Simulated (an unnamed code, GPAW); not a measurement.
# Optical response of RbSiI3 (model structure)

Aim: the dielectric function of RbSiI3 (model structure), and the optical constants that follow from it. The structure is a model built here, which may or may not match a known phase. It was built so: All Cs replaced by Rb and Ge replaced by Si in the R3m structure of CsGeI3. The cell is first relaxed with the unnamed code.

Method: DFT, LDA, plane-wave PAW (GPAW data sets), scalar-relativistic, RPA, optical limit, in GPAW 26.7.0.

## Step 1: The structure

Symmetry: R3m, No. 160, trigonal system. The conventional cell has a = 8.040 Å, b = 8.040 Å, c = 10.206 Å, α = 90.00°, β = 90.00°, γ = 120.00°. Nearest to I lie 2 Si at 2.65 to 3.13 Å and 4 Rb at 4.02 to 4.15 Å. Nearest to Rb lie 12 I at 4.02 to 4.15 Å. Nearest to Si lie 3 I at 2.65 Å. All Cs replaced by Rb and Ge replaced by Si in the R3m structure of CsGeI3. Farther neighbours and most contacts between anions are not listed.

As a file:

```cif
data_structure
_symmetry_space_group_name_H-M 'R3m:H'
_symmetry_Int_Tables_number 160
_cell_length_a 8.0404
_cell_length_b 8.0404
_cell_length_c 10.2063
_cell_angle_alpha 90.000
_cell_angle_beta 90.000
_cell_angle_gamma 120.000
_cell_volume 571.41
loop_
_atom_site_label
_atom_site_type_symbol
_atom_site_symmetry_multiplicity
_atom_site_Wyckoff_symbol
_atom_site_fract_x
_atom_site_fract_y
_atom_site_fract_z
_atom_site_occupancy
I1 I 9 b 0.66121 0.83060 0.33753 1
Rb1 Rb 3 a 0.33333 0.66667 0.67667 1
Si1 Si 3 a 0.33333 0.66667 0.20610 1
```

## Step 2: Relaxation

The structure was built or cut out here, so it is relaxed before any spectrum is computed.

This step: DFT, LDA, plane-wave PAW, default files, scalar-relativistic, relaxation (unnamed code).

File input.yaml:

```yaml
crystal:
  lattice:
    - [4.02017648, 2.32104997, 3.40210958]
    - [-4.02017648, 2.32104997, 3.40210958]
    - [0.0, -4.64209994, 3.40210958]
  atoms:
    - { symbol: I, position: [0.99874, 0.50693, 0.50693] }
    - { symbol: I, position: [0.50693, 0.50693, 0.99874] }
    - { symbol: I, position: [0.50693, 0.99874, 0.50693] }
    - { symbol: Rb, position: [0.01, 0.01, 0.01] }
    - { symbol: Si, position: [0.53943, 0.53943, 0.53943] }
kpoints:
  mp_grid: { grid: [4, 4, 4] }
scf:
  occupations: { method: fermi_dirac, width: 0.05 }
hamiltonian:
  xc: lda
output:
  forces: true
  stress: true
relax:
  f_tol: 0.02
  max_steps: 50
  cell: {}
```

Command:

```console
$ dft run input.yaml --threads 1 --pin off --max-ram 4096MiB --backend cpu --events-out ev --progress --plain --runs-dir out
```

Numbers of over 12 decimals in the logs are rounded to 6 here.

The program printed:

```text
Engine: dft, aarch64-unknown-linux-gnu
Pseudopotentials: kind: paw
Pseudopotential: I, paw, valence charge 17, recommended cutoff 420 eV (normal), I.paw
Pseudopotential: Rb, paw, valence charge 9, recommended cutoff 420 eV (normal), Rb.paw
Pseudopotential: Si, paw, valence charge 4, recommended cutoff 420 eV (normal), Si.paw
Functional definition: SPW92
  exchange = slater_x
  correlation = pw_c
Crystal: 5 atoms, lattice volume = 190.471 Å³
Basis set: ecut = 420 eV, 3785 PW (Γ)
Bands: 39, of which v1, the nominal top of the filled ones, is band 32 counted from 1 (31 counted from 0)
Symmetry: 6 space group operations
Space group: R3m (ITA 160), of the structure as read, at distance tolerance 5.8e-5 Å
k-points: 13 of 64 (time reversal used)
Non-local potential: I, projectors of the file, l = 0: 2, l = 1: 2, l = 2: 2, l = 3: 2
Non-local potential: Rb, projectors of the file, l = 0: 3, l = 1: 2, l = 2: 2
Non-local potential: Si, projectors of the file, l = 0: 2, l = 1: 2, l = 2: 2
PAW form: soft (Blöchl's): semilocal exchange-correlation on the pseudo side does not see the compensation charge
PAW frozen core: I, regenerated for the run's functional, and the local potential with it (the file was generated under x = pbe(κ = 0.804, μ = 0.219515), c = pbe(β = 0.066725))
PAW frozen core: Rb, regenerated for the run's functional, and the local potential with it (the file was generated under x = pbe(κ = 0.804, μ = 0.219515), c = pbe(β = 0.066725))
PAW frozen core: Si, regenerated for the run's functional, and the local potential with it (the file was generated under x = pbe(κ = 0.804, μ = 0.219515), c = pbe(β = 0.066725))
PAW one-centre angular grid: I, 590 points (default); XC on 64 Gauss nodes
PAW one-centre angular grid: Rb, 110 points (default); XC on 64 Gauss nodes
PAW one-centre angular grid: Si, 110 points (default); XC on 64 Gauss nodes
Initial density: superposition of atomic densities (neutral atoms: chi_scale 0, normalization atom), corrected by the library's trained network
Initial wavefunctions: pseudopotential atomic-orbital guess
Functional: x = slater, c = lda
SCF iter   1: F=—  HF=-25850.228913 eV  |F-HF|=—  |Δ(HF+E_count)|=         —  Δρ=4.46e-3  dr2=2.76e-2  ethr=1.77e-3  ⟨swp⟩=9.7  Hψ=2547  notcnv=0  defer=5
preconditioner: auto → Resta (q_TF=auto, 2.275 Å⁻¹)  ε∞=3.2  [insulator: Δε(μ)=0.257 eV  Ē_g=10.317 eV  σ=0.050 eV  W_gap=0.83  n_scr=32 (ndim 8)  ℏωp=15.2 eV  f_vac=0.067  D(μ)=0.15/eV (n_scr^D=0)  ε∞_Penn≈3.2]
SCF iter   2: F=—  HF=-25850.223564 eV  |F-HF|=—  |Δ(HF+E_count)|=   5.35e-3  Δρ=2.40e-3  dr2=6.26e-3  ethr=4.31e-5  ⟨swp⟩=2.4  Hψ=869  notcnv=0  defer=14
SCF iter   3: F=—  HF=-25850.222791 eV  |F-HF|=—  |Δ(HF+E_count)|=   7.73e-4  Δρ=5.27e-4  dr2=7.73e-4  ethr=9.78e-6  ⟨swp⟩=2.8  Hψ=884  notcnv=0  defer=14
SCF iter   4: F=—  HF=-25850.222566 eV  |F-HF|=—  |Δ(HF+E_count)|=   2.25e-4  Δρ=1.67e-4  dr2=9.10e-5  ethr=1.21e-6  ⟨swp⟩=3.0  Hψ=930  notcnv=0  defer=14
SCF iter   5: F=—  HF=-25850.222554 eV  |F-HF|=—  |Δ(HF+E_count)|=   1.14e-5  Δρ=4.16e-5  dr2=5.38e-6  ethr=1.42e-7  ⟨swp⟩=2.0  Hψ=904  notcnv=0  defer=14
SCF iter   6: F=—  HF=-25850.222553 eV  |F-HF|=—  |Δ(HF+E_count)|=   1.43e-6  Δρ=1.17e-5  dr2=4.62e-7  ethr=8.40e-9  ⟨swp⟩=3.0  Hψ=934  notcnv=0  defer=14
SCF iter   7: F=-25850.222553 eV  HF=-25850.222553 eV  |F-HF|=2.45e-8  |Δ(HF+E_count)|=   8.32e-8  Δρ=3.80e-6  dr2=3.65e-8  ethr=1.56e-10  ⟨swp⟩=5.4  Hψ=1984  notcnv=0
SCF 1 converged in 7 iterations: F = -25850.222553 eV  dr2 = 3.65e-8
  greatest PAW one-centre occupation: 1.000 electrons in one spin orbital (limit 2), on the I atom at site 0 (counted from 0), in its partial waves of l = 2
relax step   1: F+E_penalty+E_count = -25850.22255295 eV  Δ(F+E_penalty+E_count) = +0.000e0 eV  max|allowed force component| = 5.376e-2 eV/Å  Δτ_max = 0.0000 Å  P = -0.436 GPa  Ω = 190.471 Å³  (7 SCF iters, dr2 threshold 1.00e-7 eV, accepted)
Crystal: 5 atoms, lattice volume = 187.462 Å³
Basis set: ecut = 420 eV, 3707 PW (Γ)
Initial density: handed on by an earlier stage of this run
Initial wavefunctions: those handed on with the density
iter 1 solved again at ethr=3.77e-6 eV; its pass at ethr=3.10e-3 eV (dr2=2.41e-3 eV) is discarded
SCF iter   1: F=—  HF=-25850.232395 eV  |F-HF|=—  |Δ(HF+E_count)|=         —  Δρ=1.02e-3  dr2=2.56e-3  ethr=3.77e-6  ⟨swp⟩=2.5  Hψ=2766  notcnv=0
preconditioner: auto → Resta (q_TF=auto, 2.281 Å⁻¹)  ε∞=3.2  [insulator: Δε(μ)=0.224 eV  Ē_g=10.324 eV  σ=0.050 eV  W_gap=0.78  n_scr=32 (ndim 8)  ℏωp=15.3 eV  f_vac=0.047  D(μ)=0.18/eV (n_scr^D=0)  ε∞_Penn≈3.2]
SCF iter   2: F=—  HF=-25850.231713 eV  |F-HF|=—  |Δ(HF+E_count)|=   6.82e-4  Δρ=5.10e-4  dr2=4.50e-4  ethr=3.77e-6  ⟨swp⟩=2.0  Hψ=618  notcnv=0
SCF iter   3: F=—  HF=-25850.231570 eV  |F-HF|=—  |Δ(HF+E_count)|=   1.43e-4  Δρ=1.19e-4  dr2=4.42e-5  ethr=7.03e-7  ⟨swp⟩=2.0  Hψ=712  notcnv=0
SCF iter   4: F=—  HF=-25850.231553 eV  |F-HF|=—  |Δ(HF+E_count)|=   1.67e-5  Δρ=2.88e-5  dr2=3.06e-6  ethr=6.91e-8  ⟨swp⟩=2.0  Hψ=677  notcnv=0
SCF iter   5: F=-25850.231552 eV  HF=-25850.231552 eV  |F-HF|=5.65e-8  |Δ(HF+E_count)|=   1.06e-6  Δρ=1.01e-5  dr2=1.98e-7  ethr=7.81e-10  ⟨swp⟩=5.4  Hψ=1932  notcnv=0
SCF 2 converged in 5 iterations: F = -25850.231552 eV  dr2 = 1.98e-7
  greatest PAW one-centre occupation: 1.000 electrons in one spin orbital (limit 2), on the I atom at site 2 (counted from 0), in its partial waves of l = 2
relax step   2: F+E_penalty+E_count = -25850.23155207 eV  Δ(F+E_penalty+E_count) = -8.999e-3 eV  max|allowed force component| = 4.323e-2 eV/Å  Δτ_max = 0.0254 Å  P = -0.225 GPa  Ω = 187.462 Å³  energy of the carried Pulay correction = +4.354e-4 eV  (5 SCF iters, dr2 threshold 5.00e-7 eV, accepted)
Crystal: 5 atoms, lattice volume = 184.342 Å³
Basis set: ecut = 420 eV, 3617 PW (Γ)
iter 1 solved again at ethr=1.33e-6 eV; its pass at ethr=3.10e-3 eV (dr2=8.53e-4 eV) is discarded
SCF iter   1: F=—  HF=-25850.234870 eV  |F-HF|=—  |Δ(HF+E_count)|=         —  Δρ=5.59e-4  dr2=8.68e-4  ethr=1.33e-6  ⟨swp⟩=2.8  Hψ=2902  notcnv=0
preconditioner: auto → Resta (q_TF=auto, 2.287 Å⁻¹)  ε∞=3.2  [insulator: Δε(μ)=0.203 eV  Ē_g=10.359 eV  σ=0.050 eV  W_gap=0.75  n_scr=32 (ndim 8)  ℏωp=15.5 eV  f_vac=0.045  D(μ)=0.20/eV (n_scr^D=0)  ε∞_Penn≈3.2]
SCF iter   2: F=—  HF=-25850.234604 eV  |F-HF|=—  |Δ(HF+E_count)|=   2.67e-4  Δρ=2.98e-4  dr2=3.06e-4  ethr=1.33e-6  ⟨swp⟩=1.3  Hψ=513  notcnv=0
SCF iter   3: F=—  HF=-25850.234477 eV  |F-HF|=—  |Δ(HF+E_count)|=   1.27e-4  Δρ=7.51e-5  dr2=1.38e-5  ethr=4.78e-7  ⟨swp⟩=2.0  Hψ=676  notcnv=0
SCF iter   4: F=—  HF=-25850.234476 eV  |F-HF|=—  |Δ(HF+E_count)|=   9.64e-7  Δρ=1.78e-5  dr2=1.21e-6  ethr=2.16e-8  ⟨swp⟩=2.1  Hψ=613  notcnv=0
SCF iter   5: F=-25850.234476 eV  HF=-25850.234476 eV  |F-HF|=3.71e-8  |Δ(HF+E_count)|=   3.22e-7  Δρ=5.32e-6  dr2=7.68e-8  ethr=2.04e-10  ⟨swp⟩=3.8  Hψ=2273  notcnv=0
SCF 3 converged in 5 iterations: F = -25850.234476 eV  dr2 = 7.68e-8
  greatest PAW one-centre occupation: 1.000 electrons in one spin orbital (limit 2), on the I atom at site 1 (counted from 0), in its partial waves of l = 2
relax step   3: F+E_penalty+E_count = -25850.23447557 eV  Δ(F+E_penalty+E_count) = -2.923e-3 eV  max|allowed force component| = 2.072e-2 eV/Å  Δτ_max = 0.0105 Å  P = +0.059 GPa  Ω = 184.342 Å³  energy of the carried Pulay correction = +8.942e-4 eV  (5 SCF iters, dr2 threshold 1.30e-7 eV, accepted)
[...]
relax step   4: F+E_penalty+E_count = -25850.23458101 eV  Δ(F+E_penalty+E_count) = -1.054e-4 eV  max|allowed force component| = 8.444e-3 eV/Å  Δτ_max = 0.0051 Å  P = -0.017 GPa  Ω = 184.787 Å³  energy of the carried Pulay correction = +8.284e-4 eV  (5 SCF iters, dr2 threshold 2.68e-8 eV, accepted)
Initial wavefunctions: pseudopotential atomic-orbital guess (no wavefunctions were taken with the density)
iter 1 solved again at ethr=6.41e-7 eV; its pass at ethr=3.10e-3 eV (dr2=4.10e-4 eV) is discarded
SCF iter   1: F=—  HF=-25850.233748 eV  |F-HF|=—  |Δ(HF+E_count)|=         —  Δρ=2.37e-5  dr2=1.73e-7  ethr=6.41e-7  ⟨swp⟩=3.5  Hψ=3835  notcnv=0
eigensolver tolerance schedule: the retry pair's looser diagonalisation over-reported the residual by 2366.23 of it (diagonalisation noise at 0.96 of the residual, at the tolerance the schedule requests for it); recorded, not acted on — ethr = c·dr2/N_el stays at c = 1.0e-1
preconditioner: auto → Resta (q_TF=auto, 2.286 Å⁻¹)  ε∞=3.2  [insulator: Δε(μ)=0.198 eV  Ē_g=10.349 eV  σ=0.050 eV  W_gap=0.74  n_scr=32 (ndim 8)  ℏωp=15.5 eV  f_vac=0.046  D(μ)=0.20/eV (n_scr^D=0)  ε∞_Penn≈3.2]
SCF iter   2: F=—  HF=-25850.233753 eV  |F-HF|=—  |Δ(HF+E_count)|=   5.38e-6  Δρ=1.18e-5  dr2=4.66e-8  ethr=2.71e-10  ⟨swp⟩=3.5  Hψ=1337  notcnv=0
SCF iter   3: F=—  HF=-25850.233753 eV  |F-HF|=—  |Δ(HF+E_count)|=   1.70e-9  Δρ=1.67e-6  dr2=2.42e-9  ethr=7.28e-11  ⟨swp⟩=2.0  Hψ=917  notcnv=0
SCF iter   4: F=—  HF=-25850.233753 eV  |F-HF|=—  |Δ(HF+E_count)|=  8.00e-11  Δρ=3.82e-7  dr2=2.41e-10  ethr=3.78e-12  ⟨swp⟩=2.3  Hψ=663  notcnv=0
SCF iter   5: F=-25850.233753 eV  HF=-25850.233753 eV  |F-HF|=1.82e-11  |Δ(HF+E_count)|=  2.18e-11  Δρ=8.40e-8  dr2=2.80e-11  ethr=1.00e-12  ⟨swp⟩=5.0  Hψ=1848  notcnv=0
SCF 5 converged in 5 iterations: F = -25850.233753 eV  dr2 = 2.80e-11
relax step   5: F+E_penalty+E_count = -25850.23375297 eV  Δ(F+E_penalty+E_count) = +8.280e-4 eV  max|allowed force component| = 8.434e-3 eV/Å  Δτ_max = 0.0000 Å  P = -0.017 GPa  Ω = 184.787 Å³  stress off target by 3.53e-2 GPa  SCF on the basis re-selected at this cell (its energy is not comparable with the rows above)  (5 SCF iters)
basis re-selected at this cell: Δ(F+E_penalty+E_count) = +8.280e-4 eV, ΔP = -0.000 GPa vs the last step (what re-selecting the basis moved, of the pressure what is left beyond the Pulay correction that the steps carried, after the strain that the cell walked since its last selection, with what the two solves' SCF thresholds leave and, on support functions, any second-order correction that the steps lacked; it is no m [...]
SCF converged after 5 iterations
Free energy (F): -25850.233753 eV
Harris-Foulkes:  -25850.233753 eV  (|F-HF|=1.82e-11)
Internal energy: -25850.231829 eV  (E = F + TS)
E sigma→0 (E₀):  -25850.232791 eV
Entropy (-TS):   -0.001924 eV (-0.385 meV/atom)
Fermi energy:    6.524645 eV
--- Per-component energies (eV) ---
  E_band       = -1241.206631
  E_kinetic    = 801.606485
  E_local      = -6922.176627  (includes V_loc(G=0)·N_el)
  E_nonlocal   = -52.617095
  E_hartree    = 3401.021719
  E_xc         = -566.453304
  E_vxc        = -570.196546  (∫ρ·V_xc dr)
  E_paw        = -16987.958047  (= ΣΔE_a)
  E_vpaw       = -1299.866386  (= ΣTr[D̂ρ^β])
  E_aug_tail   = 0.000183  (compensation charges beyond the density's cutoff)
  E_ewald      = -5526.354378
  E_core_change = 2.699235  (= ΣΔE_core)
  E_smearing   = -0.001924  (= −TS)
  E_closure    = 0.000000  (closes the sum)
  Σ components = -25850.233753   (vs F -25850.233753, Δ=0.00e0)
--- Forces (eV/Å), atoms counted from 1 ---
  atom   1  I     -0.00646907    -0.00373492    -0.00480133
  atom   2  I      0.00000000     0.00746983    -0.00480133
  atom   3  I      0.00646907    -0.00373492    -0.00480133
  atom   4  Rb     0.00000000     0.00000000     0.00843407
  atom   5  Si    -0.00000000    -0.00000000     0.00597094
  max |Σ_I F_I| component: 1.04e-6 eV/Å
--- Stress (GPa, compression-positive) ---
       -0.007961       0.000000      -0.000000
        0.000000      -0.007961      -0.000000
       -0.000000       0.000000      -0.035340
  P = ⅓ Tr σ = -0.0171 GPa (-0.171 kbar)
--- Relaxed structure (4 steps of the walk, 4 accepted, 1 SCFs on fresh bases) ---
  F+E_penalty+E_count = -25850.23375297 eV   max|allowed force component| = 8.434e-3 eV/Å   (the final SCF, on the basis selected at the relaxed cell)
  cell:  # Å, volume = 184.7867 Å³
    - [3.978967, 2.297258, 3.369297]
    - [-3.978967, 2.297258, 3.369297]
    - [-8.67718464720027e-18, -4.594516, 3.369297]
  atoms:
    - { symbol: I, position: [1.003816, 0.504409, 0.504409] }
    - { symbol: I, position: [0.504409, 0.504409, 1.003816] }
    - { symbol: I, position: [0.504409, 1.003816, 0.504409] }
    - { symbol: Rb, position: [0.010351, 0.010351, 0.010351] }
    - { symbol: Si, position: [0.539046, 0.539046, 0.539046] }
```

Elapsed: 27 s, on 1 thread of Arm Neoverse V2, shared host; peak memory 0.38 GiB.

Step by step:

```csv
step,energy less that of the first step (eV),largest force component (eV/Å),pressure (GPa),volume (Å³)
1,0.0000,0.0538,-0.44,190.47
2,-0.0090,0.0432,-0.23,187.46
3,-0.0119,0.0207,0.06,184.34
4,-0.0120,0.0084,-0.02,184.79
5*,-0.0112,0.0084,-0.02,184.79
```

Relaxation steps marked * repeat the geometry before them on a plane-wave basis chosen anew for their cell, so energy and pressure can jump there.

The run keeps the 6 symmetry operations that it works with, so distortions that break them were not tested.

```csv
"conventional cell, symmetrised",before,after,change
a (Å),8.040,7.958,-1.0 %
b (Å),8.040,7.958,-1.0 %
c (Å),10.206,10.108,-1.0 %
volume (Å³/atom),38.09,36.96,-3.0 %
```

The atoms that moved most (Å, as changes of fractional coordinates times the final cell):

```csv
atom,dx,dy,dz,length
I1,0.030,0.017,0.000,0.035
I3,-0.030,0.017,0.000,0.035
I2,0.000,-0.035,0.000,0.035
```

The relaxed structure:

```xyz
5
Lattice="3.9790 2.2973 3.3693 -3.9790 2.2973 3.3693 0.0000 -4.5945 3.3693" Properties=species:S:1:pos:R:3 pbc="T T T"
I     1.9871    1.1473    6.7812
I     0.0000   -2.2945    6.7812
I    -1.9871    1.1473    6.7812
Rb    0.0000    0.0000    0.1046
Si    0.0000    0.0000    5.4486
```

The relaxation ends with a largest force component of 0.0084 eV/Å and a pressure of -0.02 GPa.

(Continued in part 2 of 2.)

[Machine, clock and banner lines and Python warnings are left out of the logs.]

[Logs are printed without paths, hosts, clocks, repeated set-up lines and the standing remarks that a program may print on its own settings, such as how far it seeks lower states.]

[Hosts, paths, dates, database ids (printed as entryN), source tags and the programs' standing remarks are cut or masked in the printed files.]
